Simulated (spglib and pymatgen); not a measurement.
Li5Mg in Cm

Space group Cm (No. 8); a = 11.5229 Å, b = 3.0428 Å, c = 7.2692 Å, α = γ = 90.00°, β = 105.98°

| atom | site | symmetry | x | y | z |
|---|---|---|---|---|---|
| Li | 2a | m | 0.0002 | 0.0000 | 0.0034 |
| Li | 2a | m | 0.2221 | 0.5000 | 0.9437 |
| Li | 2a | m | 0.3336 | 0.0000 | 0.6685 |
| Li | 2a | m | 0.0552 | 0.0000 | 0.6118 |
| Li | 2a | m | 0.1675 | 0.5000 | 0.3318 |
| Mg | 2a | m | 0.3880 | 0.0000 | 0.2741 |

### Question
Generate every atomic position in the conventional cell.

### Answer
12 atoms, in fractional coordinates:

```json
[
 {"atom": "Li", "x": "0.0002", "y": "0.0000", "z": "0.0034"},
 {"atom": "Li", "x": "0.5002", "y": "0.5000", "z": "0.0034"},
 {"atom": "Li", "x": "0.2221", "y": "0.5000", "z": "0.9437"},
 {"atom": "Li", "x": "0.7221", "y": "0.0000", "z": "0.9437"},
 {"atom": "Li", "x": "0.3336", "y": "0.0000", "z": "0.6685"},
 {"atom": "Li", "x": "0.8336", "y": "0.5000", "z": "0.6685"},
 {"atom": "Li", "x": "0.0552", "y": "0.0000", "z": "0.6118"},
 {"atom": "Li", "x": "0.5552", "y": "0.5000", "z": "0.6118"},
 {"atom": "Li", "x": "0.1675", "y": "0.5000", "z": "0.3318"},
 {"atom": "Li", "x": "0.6675", "y": "0.0000", "z": "0.3318"},
 {"atom": "Mg", "x": "0.3880", "y": "0.0000", "z": "0.2741"},
 {"atom": "Mg", "x": "0.8880", "y": "0.5000", "z": "0.2741"}
]
```

Structure: Materials Project mp-976944, relaxed with DFT. (spglib and pymatgen; tolerance 0.01 Å.)
